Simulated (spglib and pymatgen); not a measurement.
An unreduced description of a crystal follows.

```xyz
10
Lattice="0.5541 -8.6093 -5.2091 3.5076 5.0346 7.9945 -3.1398 -16.6127 -10.0941" Properties=species:S:1:pos:R:3 pbc="T T T"
P      0.0388   -15.0204    -6.7991
P      1.5155    -8.1985    -0.1973
P      1.0763    -9.1733    -4.1319
P      0.1102    -2.4675    -0.7650
Pr     2.7174    -1.5924     3.2043
Pr     1.9767    -5.0138    -0.1067
Pt    -0.2573    -4.1650    -2.4076
Pt     0.7772   -11.6094    -3.4982
Pt    -1.2537    -9.8221    -4.8909
Pt     1.4438    -7.4758    -2.4892
```

### Question
Find the space group, the conventional cell and the occupied Wyckoff positions.

### Answer
Tetragonal, point group 4/mmm, Pearson symbol tI20; the primitive cell holds 10 atoms. Sites, in one of the equivalent choices of origin:

Space group I4/mmm (No. 139); a = b = 4.303 Å, c = 19.215 Å, α = β = γ = 90.00°

```csv
atom,site,symmetry,x,y,z
Pr,4e,4mm,0.0000,0.0000,0.3746
P,4e,4mm,0.0000,0.0000,0.0698
P,4d,-4m2,0.0000,0.5000,0.2500
Pt,4e,4mm,0.0000,0.0000,0.1942
Pt,4c,mmm.,0.0000,0.5000,0.0000
```

Coordinates from mp-1205688 of the Materials Project (computed, not measured). (spglib and pymatgen; tolerance 0.01 Å.)
